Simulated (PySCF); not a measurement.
C3H8O, charge -1, doublet, at the geometry of the source list (a state made from the parent by changing its charge; the spin is typed, not shown lowest) (in this run its highest filled SCF level lies above zero, so its values depend strongly on the basis, on diffuse functions most of all); CCSD(T)/STO-3G run with PySCF.

PySCF was given this input:
```python
from pyscf import gto, scf, cc

mol = gto.M(
    atom='''
C    -1.07710000    0.68590000   -0.08530000
C    -0.00730000   -0.39510000   -0.24390000
C     1.37640000    0.13750000    0.10950000
O    -0.25900000   -1.49660000    0.61110000
H    -0.85500000    1.52940000   -0.73240000
H    -1.10320000    1.02880000    0.94600000
H    -2.05950000    0.29720000   -0.34890000
H    -0.00380000   -0.74310000   -1.29220000
H     1.38300000    0.47170000    1.14290000
H     2.11220000   -0.65280000   -0.00230000
H     1.63880000    0.96700000   -0.54030000
H    -1.14540000   -1.83010000    0.43590000
''',
    basis='sto-3g',
    charge=-1,
    spin=1,
    verbose=4,
)

mf = scf.UHF(mol)
mf.kernel()

mycc = cc.CCSD(mf)
mycc.kernel()
et = mycc.ccsd_t()
print('E(CCSD(T)) = %.10f' % (mycc.e_tot + et))
```

The log (banner, timings and long lists left out):

```
PySCF version 2.14.0

[INPUT] verbose = 4
[INPUT] num. atoms = 12
[INPUT] num. electrons = 35
[INPUT] charge = -1
[INPUT] spin (= nelec alpha-beta = 2S) = 1
[INPUT] symmetry False subgroup None
[INPUT] Mole.unit = angstrom
[INPUT] Symbol           X                Y                Z      unit          X                Y                Z       unit  Magmom
[INPUT]  1 C     -1.077100000000   0.685900000000  -0.085300000000 AA   -2.035424008769   1.296163148839  -0.161193638425 Bohr   0.0
[INPUT]  2 C     -0.007300000000  -0.395100000000  -0.243900000000 AA   -0.013795000709  -0.746630791816  -0.460904201781 Bohr   0.0
[INPUT]  3 C      1.376400000000   0.137500000000   0.109500000000 AA    2.601019037851   0.259837342128   0.206925010640 Bohr   0.0
[INPUT]  4 O     -0.259000000000  -1.496600000000   0.611100000000 AA   -0.489439066262  -2.828164118024   1.154811634722 Bohr   0.0
[INPUT]  5 H     -0.855000000000   1.529400000000  -0.732400000000 AA   -1.615715836503   2.890147134910  -1.384035413631 Bohr   0.0
[INPUT]  6 H     -1.103200000000   1.028800000000   0.946000000000 AA   -2.084745860620   1.944150236953   1.787680913839 Bohr   0.0
[INPUT]  7 H     -2.059500000000   0.297200000000  -0.348900000000 AA   -3.891890953542   0.561626604221  -0.659325444861 Bohr   0.0
[INPUT]  8 H     -0.003800000000  -0.743100000000  -1.292200000000 AA   -0.007180959273  -1.404255483164  -2.441904098163 Bohr   0.0
[INPUT]  9 H      1.383000000000   0.471700000000   1.142900000000 AA    2.613491230273   0.891383812957   2.159767987765 Bohr   0.0
[INPUT] 10 H      2.112200000000  -0.652800000000  -0.002300000000 AA    3.991479520306  -1.233613214116  -0.004346370086 Bohr   0.0
[INPUT] 11 H      1.638800000000   0.967000000000  -0.540300000000 AA    3.096883172937   1.827365162454  -1.021019025103 Bohr   0.0
[INPUT] 12 H     -1.145400000000  -1.830100000000   0.435900000000 AA   -2.164492303077  -3.458387780567   0.823731617698 Bohr   0.0

nuclear repulsion = 135.092941794093
number of shells = 20
number of NR pGTOs = 84
number of NR cGTOs = 28
basis = sto-3g
ecp = {}

******** <class 'pyscf.scf.uhf.UHF'> ********
method = UHF
initial guess = minao
damping factor = 0
level_shift factor = 0
DIIS = <class 'pyscf.scf.diis.CDIIS'>
diis_start_cycle = 1
diis_space = 8
diis_damp = 0
SCF conv_tol = 1e-09
SCF conv_tol_grad = None
SCF max_cycles = 50
direct_scf = True
direct_scf_tol = 1e-13
number electrons alpha = 18  beta = 17
Set gradient conv threshold to 3.16228e-05
init E= -191.215054100292

cycle= 1 E= -190.058020620449  delta_E= 1.16  |g|= 0.411  |ddm|= 3.33
cycle= 2 E= -190.187153704321  delta_E= -0.129  |g|= 0.0813  |ddm|= 0.875
cycle= 3 E= -190.194220261928  delta_E= -0.00707  |g|= 0.0314  |ddm|= 0.26
cycle= 4 E= -190.195841652773  delta_E= -0.00162  |g|= 0.0132  |ddm|= 0.13
cycle= 5 E= -190.196284999914  delta_E= -0.000443  |g|= 0.00642  |ddm|= 0.0881
cycle= 6 E= -190.196409994642  delta_E= -0.000125  |g|= 0.00213  |ddm|= 0.0615
cycle= 7 E= -190.196424805302  delta_E= -1.48e-05  |g|= 0.00117  |ddm|= 0.0163
cycle= 8 E= -190.196431037389  delta_E= -6.23e-06  |g|= 0.000658  |ddm|= 0.0123
cycle= 9 E= -190.196433962179  delta_E= -2.92e-06  |g|= 0.00039  |ddm|= 0.0103
cycle= 10 E= -190.196435052782  delta_E= -1.09e-06  |g|= 0.000223  |ddm|= 0.00713
cycle= 11 E= -190.196435432642  delta_E= -3.8e-07  |g|= 8.02e-05  |ddm|= 0.00553
cycle= 12 E= -190.19643546564  delta_E= -3.3e-08  |g|= 3.89e-05  |ddm|= 0.00128
cycle= 13 E= -190.196435473381  delta_E= -7.74e-09  |g|= 1.94e-05  |ddm|= 0.00059
cycle= 14 E= -190.196435475477  delta_E= -2.1e-09  |g|= 1.03e-05  |ddm|= 0.000292
cycle= 15 E= -190.196435476104  delta_E= -6.27e-10  |g|= 5.24e-06  |ddm|= 0.000166
Extra cycle  E= -190.196435476178  delta_E= -7.37e-11  |g|= 3.96e-06  |ddm|= 2.91e-05
converged SCF energy = -190.196435476178  <S^2> = 0.76334068  2S+1 = 2.0132965

******** <class 'pyscf.cc.uccsd.UCCSD'> ********
CC2 = 0
CCSD nocc = (np.int64(18), np.int64(17)), nmo = (28, 28)
max_cycle = 50
direct = 0
conv_tol = 1e-07
conv_tol_normt = 1e-06
diis_space = 6
diis_start_cycle = 0
diis_start_energy_diff = 1e+09
Init t2, MP2 energy = -0.18516563090683
Init E_corr(UCCSD) = -0.185165630932363
cycle = 1  E_corr(UCCSD) = -0.225315905005204  dE = -0.0401502741  norm(t1,t2) = 0.0875665
cycle = 2  E_corr(UCCSD) = -0.238801035803785  dE = -0.0134851308  norm(t1,t2) = 0.0383764
cycle = 3  E_corr(UCCSD) = -0.248463825085343  dE = -0.00966278928  norm(t1,t2) = 0.0226258
cycle = 4  E_corr(UCCSD) = -0.248578654043977  dE = -0.000114828959  norm(t1,t2) = 0.00860689
cycle = 5  E_corr(UCCSD) = -0.248266993444228  dE = 0.0003116606  norm(t1,t2) = 0.00517696
cycle = 6  E_corr(UCCSD) = -0.248327205645628  dE = -6.02122014e-05  norm(t1,t2) = 0.00245332
cycle = 7  E_corr(UCCSD) = -0.248320554476969  dE = 6.65116866e-06  norm(t1,t2) = 0.00137945
cycle = 8  E_corr(UCCSD) = -0.248348613448462  dE = -2.80589715e-05  norm(t1,t2) = 0.000937363
cycle = 9  E_corr(UCCSD) = -0.248367172272495  dE = -1.8558824e-05  norm(t1,t2) = 0.000641495
cycle = 10  E_corr(UCCSD) = -0.248370481873121  dE = -3.30960063e-06  norm(t1,t2) = 0.000376612
cycle = 11  E_corr(UCCSD) = -0.248360502644806  dE = 9.97922832e-06  norm(t1,t2) = 0.000247649
cycle = 12  E_corr(UCCSD) = -0.24835310435926  dE = 7.39828555e-06  norm(t1,t2) = 0.000129697
cycle = 13  E_corr(UCCSD) = -0.248353368032719  dE = -2.63673458e-07  norm(t1,t2) = 6.81197e-05
cycle = 14  E_corr(UCCSD) = -0.248355782643773  dE = -2.41461105e-06  norm(t1,t2) = 4.23309e-05
cycle = 15  E_corr(UCCSD) = -0.248357221100101  dE = -1.43845633e-06  norm(t1,t2) = 2.8367e-05
cycle = 16  E_corr(UCCSD) = -0.248357487522209  dE = -2.66422108e-07  norm(t1,t2) = 2.04402e-05
cycle = 17  E_corr(UCCSD) = -0.248356908568228  dE = 5.78953982e-07  norm(t1,t2) = 1.38002e-05
cycle = 18  E_corr(UCCSD) = -0.248356570130863  dE = 3.38437364e-07  norm(t1,t2) = 8.57894e-06
cycle = 19  E_corr(UCCSD) = -0.248356481594885  dE = 8.85359788e-08  norm(t1,t2) = 6.02555e-06
cycle = 20  E_corr(UCCSD) = -0.248356539543865  dE = -5.79489806e-08  norm(t1,t2) = 4.57009e-06
cycle = 21  E_corr(UCCSD) = -0.248356597321833  dE = -5.7777968e-08  norm(t1,t2) = 3.39378e-06
cycle = 22  E_corr(UCCSD) = -0.248356600847027  dE = -3.52519397e-09  norm(t1,t2) = 2.26717e-06
cycle = 23  E_corr(UCCSD) = -0.248356571286365  dE = 2.95606617e-08  norm(t1,t2) = 1.31266e-06
cycle = 24  E_corr(UCCSD) = -0.248356543587664  dE = 2.76987017e-08  norm(t1,t2) = 8.09706e-07
UCCSD converged
E(UCCSD) = -190.4447920197658  E_corr = -0.2483565435876637
UCCSD(T) correction = -0.00307405712229988
E(CCSD(T)) = -190.4478660769
```
